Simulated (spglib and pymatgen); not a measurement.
Space group Pnma (No. 62); a = 12.523 Å, b = 6.665 Å, c = 8.947 Å, α = β = γ = 90.00°

```json
[
 {"atom": "Tl", "site": "4c", "symmetry": ".m.", "x": "0.1083", "y": "0.2500", "z": "0.1291"},
 {"atom": "P", "site": "4c", "symmetry": ".m.", "x": "0.1531", "y": "0.7500", "z": "0.3734"},
 {"atom": "Pb", "site": "4c", "symmetry": ".m.", "x": "0.1296", "y": "0.2500", "z": "0.6048"},
 {"atom": "S", "site": "4c", "symmetry": ".m.", "x": "0.0498", "y": "0.7500", "z": "0.1948"},
 {"atom": "S", "site": "4c", "symmetry": ".m.", "x": "0.4309", "y": "0.2500", "z": "0.0718"},
 {"atom": "S", "site": "8d", "symmetry": "1", "x": "0.2485", "y": "0.0040", "z": "0.8634"}
]
```

Problem. How many optical modes are there at Γ, of which symmetry, and which show in IR and Raman spectra?

Solution. Point group mmm, 28 atoms in the primitive cell, 84 modes. Γ = 13Ag + 8B1g + 13B2g + 8B3g + 8Au + 13B1u + 8B2u + 13B3u. Acoustic: B1u + B2u + B3u. IR active: 12B1u + 7B2u + 12B3u. Raman active: 13Ag + 8B1g + 13B2g + 8B3g. Silent: 8Au. (Labels as in phonopy's character tables, standard setting.)

The structure is the DFT-relaxed one (GGA, GGA+U or r2SCAN) of Materials Project entry mp-510646. (spglib and pymatgen; tolerance 0.01 Å.)
